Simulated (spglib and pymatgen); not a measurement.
**Y₅(Si₅Ir₂)₂: one structure**

A powder of Y5(Si5Ir2)2 is tetragonal.

Simulated powder pattern, Ag Kα, λ = 0.560885 Å (kinematic, ideal powder, no thermal factors, no anomalous dispersion; the 18 strongest lines at most, above 1 %, up to 2θ = 30°):

```json
[
 {"2θ (°)": "7.18", "I/Imax (%)": "59"},
 {"2θ (°)": "7.50", "I/Imax (%)": "26"},
 {"2θ (°)": "10.17", "I/Imax (%)": "28"},
 {"2θ (°)": "10.40", "I/Imax (%)": "58"},
 {"2θ (°)": "12.65", "I/Imax (%)": "100"},
 {"2θ (°)": "12.90", "I/Imax (%)": "29"},
 {"2θ (°)": "13.15", "I/Imax (%)": "19"},
 {"2θ (°)": "14.40", "I/Imax (%)": "26"},
 {"2θ (°)": "15.04", "I/Imax (%)": "36"},
 {"2θ (°)": "15.49", "I/Imax (%)": "15"},
 {"2θ (°)": "16.11", "I/Imax (%)": "27"},
 {"2θ (°)": "16.25", "I/Imax (%)": "21"},
 {"2θ (°)": "16.69", "I/Imax (%)": "16"},
 {"2θ (°)": "17.79", "I/Imax (%)": "26"},
 {"2θ (°)": "20.88", "I/Imax (%)": "19"},
 {"2θ (°)": "22.11", "I/Imax (%)": "23"},
 {"2θ (°)": "24.08", "I/Imax (%)": "21"},
 {"2θ (°)": "24.88", "I/Imax (%)": "15"}
]
```

Question: Index the lines and give the lattice centring and cell parameters.

Answer: Centring P, a = b = 12.6616 Å, c = 4.2852 Å, α = β = γ = 90.00°. Lines: 7.18° (220), 7.50° (001), 10.17° (400), 10.40° (221), 12.65° (401), 12.90° (411), 13.15° (331), 14.40° (440), 15.04° (002), 15.49° (610), 16.11° (620), 16.25° (441), 16.69° (222), 17.79° (621), 20.88° (442), 22.11° (622), 24.08° (841), 24.88° (403). The structure behind the pattern has space group P4/mbm (No. 127); the lines alone need not fix it.

The structure is the DFT-relaxed one (GGA, GGA+U or r2SCAN) of Materials Project entry mp-1202645. (spglib and pymatgen; tolerance 0.01 Å.)
